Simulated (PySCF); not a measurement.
Gas-phase reaction: TiCl4 + O3 + H2O = TiCl2(OH)2 + 2 ClO

Energies from PySCF, thermal terms from the rigid-rotor harmonic-oscillator model, ideal gas at 1 bar. † marks an energy on the PBE0/def2-TZVP geometry and frequencies; other levels use their own. 6-31G* has spherical d functions here. Open shells (unrestricted): ClO (multiplicity 2, electronic degeneracy 4); the rest are closed-shell singlets. Spin-orbit splitting is ignored; it lowers the true energy and changes the entropy of ClO. B3LYP is the form with VWN-RPA correlation. TiCl2(OH)2: computed as isolated molecules; such fragments, hydroxides, amides, oligomers or adducts are transient or little studied in the gas. The harmonic model lacks anharmonicity and excited electronic states, which grow with temperature; levels with a mode under 35 cm⁻¹ are left out. Strong static correlation: O3. Soft modes under 120 cm⁻¹ make the harmonic entropy rough for TiCl4, TiCl2(OH)2.

ΔH° and ΔS° at 298 K: B3LYP/6-31G* -15 kJ, 54 J/K; B3LYP/def2-TZVP† -23 kJ, 56 J/K; M06-2X/def2-TZVP† -41 kJ, 56 J/K.

Q: With the heat capacities included, give log10 K (1 bar) at 500, 1000, 1200, 1800, 2000 K from B3LYP/6-31G*, B3LYP/def2-TZVP†, M06-2X/def2-TZVP†.

A: 
```json
[
 {"T (K)": "500", "B3LYP/6-31G*": "4.5", "B3LYP/def2-TZVP†": "5.4", "M06-2X/def2-TZVP†": "7.3"},
 {"T (K)": "1000", "B3LYP/6-31G*": "4.0", "B3LYP/def2-TZVP†": "4.5", "M06-2X/def2-TZVP†": "5.5"},
 {"T (K)": "1200", "B3LYP/6-31G*": "4.0", "B3LYP/def2-TZVP†": "4.4", "M06-2X/def2-TZVP†": "5.2"},
 {"T (K)": "1800", "B3LYP/6-31G*": "4.0", "B3LYP/def2-TZVP†": "4.3", "M06-2X/def2-TZVP†": "4.8"},
 {"T (K)": "2000", "B3LYP/6-31G*": "4.0", "B3LYP/def2-TZVP†": "4.3", "M06-2X/def2-TZVP†": "4.8"}
]
```
